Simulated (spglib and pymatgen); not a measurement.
```
Ti4O7
1.0
    5.59407     0.00000     0.00000
    1.75351     6.68675     0.00000
    2.29635     2.59459     6.22315
Ti O
8 14
Cartesian
  5.49532   4.66940   1.62493
  4.14862   4.61195   4.59822
  6.61246   5.96427   4.75280
  3.03147   3.31708   1.47034
  3.68213   6.90141   2.59356
  5.96180   2.37994   3.62959
  4.83502   8.22571   5.66132
  4.80891   1.05564   0.56183
  2.66751   6.87139   0.96216
  6.97642   2.40996   5.26099
  5.44490   6.59344   1.64608
  4.19904   2.68791   4.57706
  7.58472   7.09839   3.64950
  2.05921   2.18295   2.57365
  4.71065   6.64776   4.36286
  4.93329   2.63358   1.86029
  4.16763   4.54361   0.11924
  5.47631   4.73773   6.10391
  1.55632   4.37577   0.80148
  8.08761   4.90558   5.42167
  3.61833   4.82567   2.69612
  6.02560   4.45568   3.52703
```

Compute the reciprocal basis b1, b2, b3 (a_i·b_j = 2π δ_ij).

rows in 1/Å:
```
 1.1232  -0.2945  -0.2917
 0.0000   0.9396  -0.3918
 0.0000   0.0000   1.0096
```

Zone volume 1.066 Å⁻³.

Reduce the Γ-centred 8×8×8 Monkhorst–Pack mesh by symmetry and time reversal: how many points are left?

260 of 512.

The structure is the DFT-relaxed one (GGA, GGA+U or r2SCAN) of Materials Project entry mp-12205. Worked out with spglib and pymatgen to 0.01 Å.
